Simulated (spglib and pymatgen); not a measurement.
Cs₂KGaF₆ structure problem

```
Cs2KGaF6
1.0
    0.00000     4.57862     4.57862
    4.57862     0.00000     4.57862
    4.57862     4.57862     0.00000
K Cs Ga F
1 2 1 6
Direct
  0.50000   0.50000   0.50000
  0.25000   0.25000   0.25000
  0.75000   0.75000   0.75000
  0.00000   0.00000   0.00000
  0.21189   0.78811   0.78811
  0.78811   0.21189   0.21189
  0.78811   0.21189   0.78811
  0.21189   0.78811   0.21189
  0.78811   0.78811   0.21189
  0.21189   0.21189   0.78811
```

Question: Compute the reciprocal basis b1, b2, b3 (a_i·b_j = 2π δ_ij).

Answer: rows in 1/Å:
```
-0.6861   0.6861   0.6861
 0.6861  -0.6861   0.6861
 0.6861   0.6861  -0.6861
```

Zone volume 1.292 Å⁻³.

Question: How many irreducible k-points remain of a Γ-centred 4×4×4 mesh, with time reversal?

Answer: 8 of 64.

Question: Which high-symmetry points and path would a band plot use?

Answer: This is not unique; one that fits is the path of Hinuma et al. (seekpath, lattice type cF2): Γ–X, X–U, K–Γ, Γ–L, L–W, W–X.

```csv
point,k1,k2,k3
Γ,0.0000,0.0000,0.0000
X,0.5000,0.0000,0.5000
U,0.6250,0.2500,0.6250
K,0.3750,0.3750,0.7500
L,0.5000,0.5000,0.5000
W,0.5000,0.2500,0.7500
```

The structure is the DFT-relaxed one (GGA, GGA+U or r2SCAN) of Materials Project entry mp-989531. Worked out with spglib and pymatgen to 0.01 Å.
